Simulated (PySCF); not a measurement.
Constitutional and geometric isomers with formula C2H5B. Gas-phase values, no solvent. One relaxed conformer stands for each flexible species; it need not be the lowest. Strings in code marks are SMILES.

Quantity: electronic energy of isomers of C2H5B relative to `BC=C`, in kcal/mol.

Level 1: PBE0-D4/def2-TZVP (PySCF)
Level 2: M06-2X/6-31G* // PBE0-D4/def2-TZVP (PySCF)
Level 3: PBE/6-31G* // PBE0-D4/def2-TZVP (PySCF)
Level 4: HF/6-31G* // PBE0-D4/def2-TZVP (PySCF)

```csv
species,level 2,level 3,level 4
`C=BC`,4.53,2.58,9.70
`B1CC1`,9.83,9.86,17.3
`[H]/B=C/C`,18.5,17.4,23.5
```

Q: What does level 1 give for each, and how far do the other levels lie from it on average?

A: 
- `C=BC`: -1.01
- `B1CC1`: 7.43
- `[H]/B=C/C`: 16.1
Mean absolute difference from level 1, which has limits of its own, over these rows (drawn at random from the members that have all these levels): level 2 3.45 kcal/mol, level 3 2.42 kcal/mol, level 4 9.29 kcal/mol.
